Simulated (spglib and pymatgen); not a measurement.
Space group Imma (No. 74); a = 5.937 Å, b = 6.221 Å, c = 8.533 Å, α = 90.00°, β = 90.00°, γ = 90.00°

| atom | site | symmetry | x | y | z |
|---|---|---|---|---|---|
| Li | 4e | mm2 | 0.0000 | 0.2500 | 0.3734 |
| Cr | 4d | .2/m. | 0.2500 | 0.2500 | 0.7500 |
| Sn | 4a | 2/m.. | 0.0000 | 0.0000 | 0.0000 |
| O | 8h | m.. | 0.0000 | 0.5322 | 0.2404 |
| O | 8i | .m. | 0.2339 | 0.7500 | 0.0129 |

List the spots of the zero-order Laue zone for the beam along [111].

one of each Friedel pair, out to 0.75 1/Å (kinematic intensities, thin crystal, no double diffraction; above 0.5 % of the strongest):

```json
[
 {"hkl": "0 1 -1", "g (1/Å)": "0.199", "d (Å)": "5.027", "I (%)": "16"},
 {"hkl": "1 0 -1", "g (1/Å)": "0.205", "d (Å)": "4.873", "I (%)": "40"},
 {"hkl": "1 1 -2", "g (1/Å)": "0.330", "d (Å)": "3.027", "I (%)": "0.8"},
 {"hkl": "1 -2 1", "g (1/Å)": "0.381", "d (Å)": "2.622", "I (%)": "27"},
 {"hkl": "2 -1 -1", "g (1/Å)": "0.391", "d (Å)": "2.556", "I (%)": "8.8"},
 {"hkl": "0 2 -2", "g (1/Å)": "0.398", "d (Å)": "2.513", "I (%)": "9.7"},
 {"hkl": "2 0 -2", "g (1/Å)": "0.410", "d (Å)": "2.437", "I (%)": "8.1"},
 {"hkl": "2 -2 0", "g (1/Å)": "0.466", "d (Å)": "2.148", "I (%)": "100"},
 {"hkl": "1 2 -3", "g (1/Å)": "0.505", "d (Å)": "1.979", "I (%)": "9.0"},
 {"hkl": "2 1 -3", "g (1/Å)": "0.513", "d (Å)": "1.950", "I (%)": "1.3"},
 {"hkl": "0 3 -3", "g (1/Å)": "0.597", "d (Å)": "1.676", "I (%)": "0.7"},
 {"hkl": "2 -3 1", "g (1/Å)": "0.600", "d (Å)": "1.667", "I (%)": "10"},
 {"hkl": "3 -2 -1", "g (1/Å)": "0.610", "d (Å)": "1.639", "I (%)": "16"},
 {"hkl": "3 0 -3", "g (1/Å)": "0.616", "d (Å)": "1.624", "I (%)": "6.9"},
 {"hkl": "2 2 -4", "g (1/Å)": "0.661", "d (Å)": "1.513", "I (%)": "60"},
 {"hkl": "1 -4 3", "g (1/Å)": "0.752", "d (Å)": "1.330", "I (%)": "7.3"}
]
```

Structure: Materials Project mp-756864, relaxed with DFT. (spglib and pymatgen; tolerance 0.01 Å.)
